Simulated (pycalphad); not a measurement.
All values are pycalphad results on the COST 507 light-alloy database (1999) (1 atm), not direct measurements. No gas phase is included, though pure Al would boil below 3050 K. These are 1990s assessments: newer ones move some temperatures and phases. Diffusion is slow at the low end, where real alloys seldom reach equilibrium.

Molar enthalpy of Al-32.8W (at.%) in equilibrium (SER reference):

| T (K) | H (kJ/mol) | phases |
|---|---|---|
| 3050 | 94.82 | liquid |
| 2900 | 89.58 | liquid |
| 2750 | 84.43 | liquid |
| 2650 | 81.05 | liquid |
| 2600 | 79.37 | liquid |
| 2450 | 73.91 | liquid + bcc |
| 2300 | 68.48 | liquid + bcc |
| 2150 | 63.23 | liquid + bcc |
| 2000 | 58.11 | liquid + bcc |
| 1850 | 50.65 | AL2W + liquid |
| 1700 | 45.59 | AL2W + AL7W3 |
| 1650 | 44.03 | AL2W + AL7W3 |
| 1550 | 27.15 | AL4W + bcc |
| 1400 | 22.46 | AL4W + bcc |
| 1250 | 17.82 | AL4W + bcc |
| 1100 | 13.19 | AL4W + bcc |
| 950 | 8.52 | AL4W + bcc |
| 800 | 3.91 | AL4W + bcc |
| 650 | -0.40 | AL4W + bcc |
| 500 | -4.49 | AL4W + bcc |

Cooling from 2600 K to 1700 K, across the freezing range, releases 33.8 kJ/mol, or 431 J/g. The slope is 34 J/(mol K) in the liquid and 31 J/(mol K) just below the solidus, where it includes any heat of precipitation. Liquidus 2556 K, solidus 1707 K. Changes were sought between steps of 50 K, so a narrower field can be missed.

Database names, with the compositions (at.%) that they take in these runs: AL2W: Al 67 W 33; AL7W3: Al 70 W 30; AL4W: Al 80 W 20.
